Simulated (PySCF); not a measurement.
Gas-phase reaction: SiF4.NH3 + NF3 = 2 N + 3 HF + SiF4

Method: PySCF energies plus ideal-gas RRHO corrections (1 bar). † marks an energy on the PBE0/def2-TZVP geometry and frequencies; other levels use their own. MP2 freezes the core. Open shells (unrestricted): N (multiplicity 4); the rest are closed-shell singlets. B3LYP is the form with VWN-RPA correlation. Adducts (SiF4.NH3) have no counterpoise correction, and HF, PBE, BLYP, B3LYP and PBE0 lack dispersion. SiF4.NH3: computed as isolated molecules; such fragments, hydroxides, amides, oligomers or adducts are transient or little studied in the gas. MP2 isn't extrapolated to the basis-set limit; its ΔH°(298 K) is 291.4 kJ in def2-SVP and 290.1 kJ in def2-TZVPP. The harmonic model lacks anharmonicity and excited electronic states, which grow with temperature; levels with a mode under 35 cm⁻¹ are left out. Internal rotation in SiF4.NH3 is treated as a harmonic vibration of one conformer, which makes the entropy rough.

ΔH° and ΔS° at 298 K: B3LYP/def2-TZVP† 386 kJ, 511 J/K; MP2/def2-SVP† 291 kJ, 511 J/K; PBE/def2-SVP 628 kJ, 506 J/K; PBE/def2-TZVP† 525 kJ, 511 J/K; PBE0/def2-SVP† 491 kJ, 511 J/K.

**Question.** With the heat capacities included, give log10 K (1 bar) at 500, 800, 1000, 1400, 1600 K from B3LYP/def2-TZVP†, MP2/def2-SVP†, PBE/def2-SVP, PBE/def2-TZVP†, PBE0/def2-SVP†.

**Answer.** 
| T (K) | B3LYP/def2-TZVP† | MP2/def2-SVP† | PBE/def2-SVP | PBE/def2-TZVP† | PBE0/def2-SVP† |
|---|---|---|---|---|---|
| 500 | -13.4 | -3.6 | -39.0 | -27.9 | -24.4 |
| 800 | 1.9 | 8.1 | -14.3 | -7.2 | -5.0 |
| 1000 | 7.0 | 11.9 | -6.0 | -0.3 | 1.5 |
| 1400 | 12.7 | 16.2 | 3.3 | 7.5 | 8.8 |
| 1600 | 14.5 | 17.5 | 6.1 | 9.9 | 11.0 |
